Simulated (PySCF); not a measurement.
Gas-phase reaction: SnCl4 + 2 F → SnF2 + 2 Cl2

Energies from PySCF (xtb for GFN2), thermal terms from the rigid-rotor harmonic-oscillator model, ideal gas at 1 bar. † marks an energy on the PBE0/def2-TZVP geometry and frequencies; other levels use their own. MP2 and CCSD(T) freeze the core. Open shells (unrestricted): F (multiplicity 2); the rest are closed-shell singlets. GFN2 has no spin-polarisation term. Spin-orbit splitting is ignored; it lowers the true energy and changes the entropy of F. B3LYP is the form with VWN-RPA correlation. Sn: scalar-relativistic def2 core potential, no spin-orbit coupling. MP2 isn't extrapolated to the basis-set limit. CCSD(T) isn't extrapolated to the basis-set limit.

```tsv
level	ΔH°(298 K), kJ
B3LYP/def2-TZVP†	…
BLYP/def2-TZVP†	-298
CCSD(T)/def2-SVP†	…
CCSD(T)/def2-TZVPP†	-153
GFN2-xTB	-421
HF/def2-TZVP†	122
MP2/def2-SVP†	-84
PBE/def2-TZVP†	-274
PBE0/def2-TZVP	…
r2SCAN/def2-TZVP†	…
ωB97X-V/def2-TZVP†	-173
```

### Question
Fill in the missing entries.

### Answer

- B3LYP/def2-TZVP†, ΔH°(298 K), kJ: -228
- CCSD(T)/def2-SVP†, ΔH°(298 K), kJ: -74
- PBE0/def2-TZVP, ΔH°(298 K), kJ: -176
- r2SCAN/def2-TZVP†, ΔH°(298 K), kJ: -176
